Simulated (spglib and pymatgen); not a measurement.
## Nd4PdO7 structure problem

```yaml
crystal:
  lattice:
    - [6.94080, 0.00000, 0.00000]
    - [0.82159, 7.18851, 0.00000]
    - [2.46375, 2.45539, 7.16828]
  atoms:
    - { symbol: Nd, position: [0.66860, 0.83520, 0.37700] }
    - { symbol: Nd, position: [0.33140, 0.16480, 0.62300] }
    - { symbol: Nd, position: [0.64530, 0.85650, 0.85680] }
    - { symbol: Nd, position: [0.35470, 0.14350, 0.14320] }
    - { symbol: Nd, position: [0.79040, 0.39620, 0.72740] }
    - { symbol: Nd, position: [0.20960, 0.60380, 0.27260] }
    - { symbol: Nd, position: [0.77810, 0.39040, 0.21180] }
    - { symbol: Nd, position: [0.22190, 0.60960, 0.78820] }
    - { symbol: Pd, position: [0.00000, 0.00000, 0.50000] }
    - { symbol: Pd, position: [0.00000, 0.00000, 0.00000] }
    - { symbol: O, position: [0.95040, 0.06360, 0.74330] }
    - { symbol: O, position: [0.04960, 0.93640, 0.25670] }
    - { symbol: O, position: [0.70700, 0.08550, 0.50950] }
    - { symbol: O, position: [0.29300, 0.91450, 0.49050] }
    - { symbol: O, position: [0.73320, 0.13930, 0.07960] }
    - { symbol: O, position: [0.26680, 0.86070, 0.92040] }
    - { symbol: O, position: [0.43050, 0.32850, 0.30260] }
    - { symbol: O, position: [0.56950, 0.67150, 0.69740] }
    - { symbol: O, position: [0.46840, 0.24510, 0.82240] }
    - { symbol: O, position: [0.53160, 0.75490, 0.17760] }
    - { symbol: O, position: [0.14540, 0.41640, 0.10230] }
    - { symbol: O, position: [0.85460, 0.58360, 0.89770] }
    - { symbol: O, position: [0.15500, 0.45660, 0.59850] }
    - { symbol: O, position: [0.84500, 0.54340, 0.40150] }
```

Task: Compute the reciprocal basis b1, b2, b3 (a_i·b_j = 2π δ_ij).

Result: rows in 1/Å:
```
 0.9053  -0.1035  -0.2757
 0.0000   0.8741  -0.2994
 0.0000   0.0000   0.8765
```

Zone volume 0.6935 Å⁻³.

Task: Reduce the Γ-centred 4×4×3 Monkhorst–Pack mesh by symmetry and time reversal: how many points are left?

Result: 26 of 48.

Structure: Materials Project mp-29791, relaxed with DFT. Worked out with spglib and pymatgen to 0.01 Å.
